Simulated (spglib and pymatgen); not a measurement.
**ZnPPd$_{5}$ in P4/mmm**

Space group P4/mmm (No. 123); a = b = 3.891 Å, c = 6.829 Å, α = β = γ = 90.00°

```csv
atom,site,symmetry,x,y,z
Zn,1c,4/mmm,0.5000,0.5000,0.0000
P,1b,4/mmm,0.0000,0.0000,0.5000
Pd,4i,2mm.,0.0000,0.5000,0.2924
Pd,1a,4/mmm,0.0000,0.0000,0.0000
```

Question: What layers does a cut along (001) meet, and what is the surface unit cell?

Answer: Surface mesh 3.891 Å × 3.891 Å, angle 90.0°, area 15.14 Å². The stacking repeats (up to a lateral shift) every 6.829 Å. Layers (atoms within 0.1 Å grouped), per mesh:

```tsv
layer	height (Å)	atoms	gap to next (Å)
1	0.00	Pd2	1.42
2	1.42	P	1.42
3	2.83	Pd2	2.00
4	4.83	Pd Zn	2.00
```

Structure: Materials Project mp-1025258, relaxed with DFT. Worked out with spglib and pymatgen to 0.01 Å.
